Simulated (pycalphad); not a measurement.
Computed with pycalphad from the COST 507 light-alloy database (1999), at 1 atm. No gas phase is included, though pure Mg would boil below 1177 °C. These are 1990s assessments: newer ones move some temperatures and phases. Amounts are mole fractions of atoms.

Task: Give the equilibrium state of Mg-42.8Cr (at.%) at 1177 °C.

Result: liquid, fraction 0.572, with 0.06 Cr at.%; bcc, fraction 0.428, with >99.99 Cr at.%.

Task: Give the equilibrium state of Mg-42.8Cr (at.%) at 577 °C.

Result: hcp, fraction 0.572, with <0.01 Cr at.%; bcc, fraction 0.428, with 99.99 Cr at.%.
